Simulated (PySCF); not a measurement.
Gas-phase reaction: 2 BCl₃ + 3 H₂ + N₂ → 2 BCl₃.NH₃

Energies from PySCF (xtb for GFN2), thermal terms from the rigid-rotor harmonic-oscillator model, ideal gas at 1 bar. † marks an energy on the PBE0/def2-TZVP geometry and frequencies; other levels use their own. All species are closed-shell singlets. Adducts (BCl₃.NH₃) have no counterpoise correction, and HF, PBE, BLYP, B3LYP and PBE0 lack dispersion. BCl₃.NH₃: computed as isolated molecules; such fragments, hydroxides, amides, oligomers or adducts are transient or little studied in the gas.

LDA/def2-TZVP† gives ΔH°(298 K) = -459 kJ.

Question: What do M06-2X/def2-TZVP†, GFN2-xTB, ωB97M-V/def2-TZVP† give?

Answer: M06-2X/def2-TZVP†: -298 kJ; GFN2-xTB: -455 kJ; ωB97M-V/def2-TZVP†: -297 kJ. For scale, ΔH°(298 K) is -459 kJ at this level, -297 kJ at ωB97M-V/def2-TZVP†, and runs from -459 to -171 kJ over the 20 levels computed.
